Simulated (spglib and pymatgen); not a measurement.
Space group C2/m (No. 12); a = 9.339 Å, b = 6.889 Å, c = 7.931 Å, α = γ = 90.00°, β = 116.08°

```tsv
atom	site	symmetry	x	y	z
Na	2a	2/m	0.0000	0.0000	0.0000
Zr	4i	m	0.0043	0.5000	0.2347
V	2c	2/m	0.5000	0.5000	0.5000
F	8j	1	0.0133	0.2078	0.3081
F	2d	2/m	0.0000	0.5000	0.5000
F	4g	2	0.0000	0.3301	0.0000
F	4i	m	0.2514	0.0000	0.6467
F	4i	m	0.2675	0.0000	0.1103
```

### Question
Do the factor-group analysis of the Γ-point phonons.

### Answer
Point group 2/m, 15 atoms in the primitive cell, 45 modes. Γ = 10Ag + 8Bg + 10Au + 17Bu. Acoustic: Au + 2Bu. IR active: 9Au + 15Bu. Raman active: 10Ag + 8Bg. Silent: none. (Labels as in phonopy's character tables, standard setting.)

### Question
Which tensor components does the point group allow?

### Answer
* **Point group**: 2/m
* **Centre of inversion**: yes
* **Chiral (Sohncke) group**: no
* **Spontaneous polarisation**: forbidden
* **Dielectric tensor**: 4 independent; non-zero ε11, ε22, ε33, ε13
* **Piezoelectric tensor**: all zero
* **Elastic tensor**: 13 independent; non-zero C11, C12, C13, C15, C22, C23, C25, C33, C35, C44, C46, C55, C66

(Cartesian frame: b along y, a along x; Voigt indices.)

Structure: Materials Project mp-558441, relaxed with DFT. Analysis: spglib and pymatgen, 0.01 Å.
